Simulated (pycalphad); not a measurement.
## Phase fractions of W-9.22Al (wt.%)

CALPHAD calculation (pycalphad, COST 507 light-alloy database (1999)), 1 atm. No gas phase is included, though pure Al would boil below 2777 °C. These are 1990s assessments: newer ones move some temperatures and phases. Phase fractions are per mole of atoms. Kinetics are ignored, which matters at the lower temperatures.

```tsv
T (°C)	LIQUID	BCC_A2	AL2W	AL7W3	AL4W
2777	0.710	0.290	-	-	-
2677	0.670	0.330	-	-	-
2577	0.638	0.362	-	-	-
2477	0.612	0.388	-	-	-
2377	0.589	0.411	-	-	-
2277	0.570	0.430	-	-	-
2177	0.552	0.448	-	-	-
2077	0.536	0.464	-	-	-
1977	0.521	0.479	-	-	-
1877	0.506	0.494	-	-	-
1777	0.491	0.509	-	-	-
1677	0.475	0.525	-	-	-
1577	-	0.460	0.540	-	-
1477	-	0.471	0.529	-	-
1377	-	0.489	0.511	-	-
1277	-	0.607	-	-	0.393
1177	-	0.591	-	-	0.409
1077	-	0.577	-	-	0.423
977	-	0.566	-	-	0.434
877	-	0.555	-	-	0.445
777	-	0.546	-	-	0.454
677	-	0.537	-	-	0.463
577	-	0.529	-	-	0.471
477	-	0.521	-	-	0.479
377	-	0.514	-	-	0.486
277	-	0.507	-	-	0.493
```

Database names, with the compositions (at.%) that they take in these runs: AL2W: Al 67 W 33; AL7W3: Al 70 W 30; AL4W: Al 80 W 20. BCC_A2 is bcc.
